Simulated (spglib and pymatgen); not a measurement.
YSi3Ni: one structure

```yaml
crystal:
  lattice:
    - [1.95809, -10.46922, 0.00000]
    - [1.95809, 10.46922, 0.00000]
    - [0.00000, 0.00000, 3.96014]
  atoms:
    - { symbol: Y, position: [0.66876, 0.33124, 0.50000] }
    - { symbol: Y, position: [0.33124, 0.66876, 0.50000] }
    - { symbol: Si, position: [0.55617, 0.44383, 0.00000] }
    - { symbol: Si, position: [0.44383, 0.55617, 0.00000] }
    - { symbol: Si, position: [0.78247, 0.21753, 0.00000] }
    - { symbol: Si, position: [0.21753, 0.78247, 0.00000] }
    - { symbol: Si, position: [0.05618, 0.94382, 0.50000] }
    - { symbol: Si, position: [0.94382, 0.05618, 0.50000] }
    - { symbol: Ni, position: [0.89017, 0.10983, 0.00000] }
    - { symbol: Ni, position: [0.10983, 0.89017, 0.00000] }
```

Compute the reciprocal basis b1, b2, b3 (a_i·b_j = 2π δ_ij).

rows in 1/Å:
```
 1.6044  -0.3001   0.0000
 1.6044   0.3001   0.0000
 0.0000   0.0000   1.5866
```

Zone volume 1.528 Å⁻³.

Reduce the Γ-centred 6×6×6 Monkhorst–Pack mesh by symmetry and time reversal: how many points are left?

52 of 216.

Coordinates from mp-10284 of the Materials Project (computed, not measured). By spglib and pymatgen, symprec 0.01 Å.
